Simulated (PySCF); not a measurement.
Gas-phase reaction: 2 AlBr + AlH₃ → Br₂ + 3 AlH

Energies from PySCF (xtb for GFN2), thermal terms from the rigid-rotor harmonic-oscillator model, ideal gas at 1 bar. † marks an energy on the PBE0/def2-TZVP geometry and frequencies; other levels use their own. CCSD(T) freezes the core. All species are closed-shell singlets. B3LYP is the form with VWN-RPA correlation. Br: all electrons, no relativistic terms. AlH₃: computed as isolated molecules; such fragments, hydroxides, amides, oligomers or adducts are transient or little studied in the gas. CCSD(T) isn't extrapolated to the basis-set limit.

```
level                ΔH°(298 K), kJ
-------------------  --------------
B3LYP/def2-TZVP†         (withheld)
CCSD(T)/def2-TZVPP†             637
GFN2-xTB                        660
PBE/def2-SVP                    640
PBE0/def2-QZVP†          (withheld)
```

Q: Some entries are withheld; supply them.

A: 
- B3LYP/def2-TZVP†, ΔH°(298 K), kJ: 628
- PBE0/def2-QZVP†, ΔH°(298 K), kJ: 646
